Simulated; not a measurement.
Bond stretch in SH, doublet.

- NEVPT2 = SC NEVPT2 on CASSCF(7,5)/cc-pVDZ, frozen core
- ROCCSD(T) = CCSD(T) on ROHF/cc-pVDZ, frozen core run with an electronic-structure code
- UCCSDT = CCSDT on UHF/cc-pVDZ, frozen core run with an electronic-structure code
- UKS-B3LYP = unnamed code with unrestricted B3LYP/cc-pVDZ

Energies are in kcal/mol, each relative to the lowest point of its own curve near equilibrium.

| R / Å | NEVPT2 | ROCCSD(T) | UCCSDT | UKS-B3LYP |
|---|---|---|---|---|
| 1.03 | 61.4 | 60.7 | 60.8 | 60.4 |
| 1.07 | 43.7 | 43.2 | 43.2 | 43.1 |
| 1.14 | 21.8 | 21.6 | 21.6 | 21.7 |
| 1.22 | 7.6 | 7.4 | 7.5 | 7.6 |
| 1.27 | 2.9 | 2.8 | 2.8 | 2.9 |
| 1.32 | 0.5 | 0.5 | 0.5 | 0.5 |
| 1.35 | 0.0 | 0.0 | 0.0 | 0.0 |
| 1.39 | 0.2 | [?] | 0.2 | [?] |
| 1.42 | 0.8 | 1.0 | 1.0 | 0.8 |
| 1.46 | 2.3 | 2.6 | 2.5 | 2.2 |
| 1.55 | 7.4 | 7.9 | 7.8 | 7.4 |
| 1.65 | 14.9 | 15.6 | 15.5 | 15.0 |
| 1.82 | 28.9 | 30.1 | 29.9 | 29.9 |
| 2.00 | 43.0 | 44.6 | 44.3 | 45.9 |
| 2.25 | 58.2 | — | 59.6 | 63.8 |
| 2.42 | 65.1 | — | 66.7 | 71.6 |
| 2.66 | 71.1 | — | 72.7 | 78.0 |
| 2.96 | 74.6 | — | 76.3 | 82.0 |
| 3.25 | 76.0 | — | 77.6 | 83.7 |
| 3.65 | 76.6 | — | 78.2 | 84.8 |
| 4.13 | 76.8 | — | 78.4 | 85.2 |
| 4.74 | 76.9 | — | 78.4 | 85.4 |

Question: Fill in the missing entries.

Answer: 
- 1.39, ROCCSD(T): 0.3
- 1.39, UKS-B3LYP: 0.1

Dashes: no converged value, or the column stops at the first point that the program doubted or that broke a chosen test of continuity, which isn't proof of a fault.

The scan ran from 1.03 to 5.33 Å; beyond the distances shown full CI changes its symmetry label. The T1 diagnostic of CCSD on the restricted reference of ROCCSD(T) exceeds 0.045 at 2.25 to 2.42 Å. The unrestricted determinant behind UCCSDT is spin-contaminated at 1.82 to 4.74 Å (<S²> up to 1.8, against 0.75 for a pure doublet). The unrestricted determinant behind UKS-B3LYP is spin-contaminated at 2.25 to 4.74 Å (<S²> up to 1.8, against 0.75 for a pure doublet).
